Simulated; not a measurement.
Unnamed-code run on MoS2 (P3m1, 6 atoms in the cell): self-consistent single point.

Computed with PBE (plane waves, PAW; the unnamed code).

```
CELL_PARAMETERS angstrom
      1.57210    -2.72296     0.00000
      1.57210     2.72296     0.00000
      0.00000     0.00000    12.23850
ATOMIC_POSITIONS crystal
  Mo 0.33333 0.66667 0.25409
  Mo 0.66667 0.33333 0.75000
  S  0.33333 0.66667 0.87900
  S  0.66667 0.33333 0.37900
  S  0.66667 0.33333 0.12100
  S  0.33333 0.66667 0.62100
```

Reference input (self-consistent single point, DFT, PBE, plane waves, default PAW files): basis.ecutwfc = 420 eV; kpoints.mp_grid.grid = 9 9 2; hamiltonian.xc = pbe; hamiltonian.pseudopotentials = {kind: paw} (the program's default PAW files); scf.occupations.method = fermi_dirac; scf.occupations.width = 0.01 eV. This run's input differs from it in these lines:

Input for the unnamed code:
```diff
@@ -16,3 +16,3 @@
 kpoints:
-  mp_grid: { grid: [9, 9, 2] }
+  mp_grid: { grid: [21, 21, 5] }
 hamiltonian:
```

Output, abridged:

```
SCF iter   1: F=—  HF=-13525.439124 eV  |F-HF|=—  |Δ(HF+E_count)|=         —  Δρ=5.63e-3  dr2=9.45e-3  ethr=1.77e-3  ⟨swp⟩=7.2  Hψ=31230  notcnv=0
all-band conjugate gradients solve this SCF's bands
preconditioner: auto → Resta (q_TF=auto, 2.428 Å⁻¹)
SCF iter   2: F=—  HF=-13525.447786 eV  |F-HF|=—  |Δ(HF+E_count)|=   8.66e-3  Δρ=3.22e-3  dr2=2.60e-3  ethr=1.82e-5  ⟨swp⟩=2.0  Hψ=13620  notcnv=0  defer=332
   [... lines left out ...]
SCF iter   4: F=—  HF=-13525.452443 eV  |F-HF|=—  |Δ(HF+E_count)|=   1.36e-4  Δρ=1.25e-4  dr2=1.59e-5  ethr=3.89e-6  ⟨swp⟩=2.0  Hψ=10010  notcnv=0  defer=332
SCF iter   5: F=—  HF=-13525.452558 eV  |F-HF|=—  |Δ(HF+E_count)|=   1.16e-4  Δρ=6.14e-5  dr2=3.73e-6  ethr=3.05e-8  ⟨swp⟩=2.1  Hψ=9905  notcnv=0  defer=332
SCF iter   6: F=—  HF=-13525.452561 eV  |F-HF|=—  |Δ(HF+E_count)|=   2.51e-6  Δρ=1.48e-5  dr2=7.05e-7  ethr=7.18e-9  ⟨swp⟩=2.0  Hψ=9696  notcnv=0  defer=332
SCF iter   7: F=-13525.452561 eV  HF=-13525.452561 eV  |F-HF|=7.97e-9  |Δ(HF+E_count)|=   8.39e-9  Δρ=6.66e-6  dr2=7.39e-8  ethr=1.92e-10  ⟨swp⟩=7.0  Hψ=29052  notcnv=0
SCF 1 converged in 7 iterations: F = -13525.452561 eV  dr2 = 7.39e-8
Free energy (F): -13525.452561 eV
Internal energy: -13525.452561 eV  (E = F + TS)
E sigma→0 (E₀):  -13525.452561 eV
Fermi energy:    11.646534 eV
--- Forces (eV/Å), atoms counted from 1 ---
  atom   1  Mo    -0.00000000    -0.00000000    -1.49507668
  atom   2  Mo     0.00000000     0.00000000     0.01150246
  atom   3  S     -0.00000000     0.00000000    -0.18837738
  atom   4  S      0.00000000    -0.00000000     0.59543754
  atom   5  S      0.00000000     0.00000000     0.88510229
  atom   6  S      0.00000000     0.00000000     0.19138092
--- Stress (GPa, compression-positive) ---
        3.969546      -0.000000       0.000000
       -0.000000       3.969546       0.000000
        0.000000       0.000000       1.885099
  P = ⅓ Tr σ = 3.2747 GPa (32.747 kbar)
  The stress holds the Pulay correction. Without it, at fixed plane waves, as pw.x and ABINIT print it: P = 3.2558 GPa
```

The run converged in 7 iterations. Against the reference run the free energy is nearly the same (within 1 meV/atom), the pressure hardly changes (3.28 to 3.27 GPa), the largest force stays at 1.495 eV/Å and the gap on the mesh goes from 0.895 to 0.817 eV.

The starting cell has typed, rounded lattice constants, without a prior relaxation at this level. Its lattice was rescaled by up to half a per cent. One atom was moved a little off its site on purpose. With a pressure of about 3 GPa the cell is away from its equilibrium volume at this level. Forces in this geometry exceed 1 eV/Å. The unnamed code's pressure includes its estimate of the finite-basis (Pulay) stress.

Cost on one core of a shared machine: roughly 70 s.
